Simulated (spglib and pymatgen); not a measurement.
Space group Cc (No. 9); a = 12.977 Å, b = 7.619 Å, c = 12.886 Å, α = 90.00°, β = 109.72°, γ = 90.00°

| atom | site | symmetry | x | y | z |
|---|---|---|---|---|---|
| Li | 4a | 1 | 0.2091 | 0.1950 | 0.6586 |
| Li | 4a | 1 | 0.0023 | 0.3989 | 0.0035 |
| In | 4a | 1 | 0.0206 | 0.0901 | 0.3117 |
| In | 4a | 1 | 0.3441 | 0.4291 | 0.0076 |
| Ge | 4a | 1 | 0.2744 | 0.2687 | 0.2527 |
| Se | 4a | 1 | 0.0153 | 0.2445 | 0.4932 |
| Se | 4a | 1 | 0.3964 | 0.7246 | 0.1214 |
| Se | 4a | 1 | 0.4673 | 0.2518 | 0.3059 |
| Se | 4a | 1 | 0.2026 | 0.5242 | 0.3052 |
| Se | 4a | 1 | 0.2261 | 0.0147 | 0.3327 |
| Se | 4a | 1 | 0.1980 | 0.2380 | 0.0589 |

Question: Do the factor-group analysis of the Γ-point phonons.

Answer: Point group m, 22 atoms in the primitive cell, 66 modes. Γ = 33A' + 33A''. Acoustic: 2A' + A''. IR active: 31A' + 32A''. Raman active: 31A' + 32A''. Silent: none. (Labels as in phonopy's character tables, standard setting.)

The structure is the DFT-relaxed one (GGA, GGA+U or r2SCAN) of Materials Project entry mp-1191200. By spglib and pymatgen, symprec 0.01 Å.
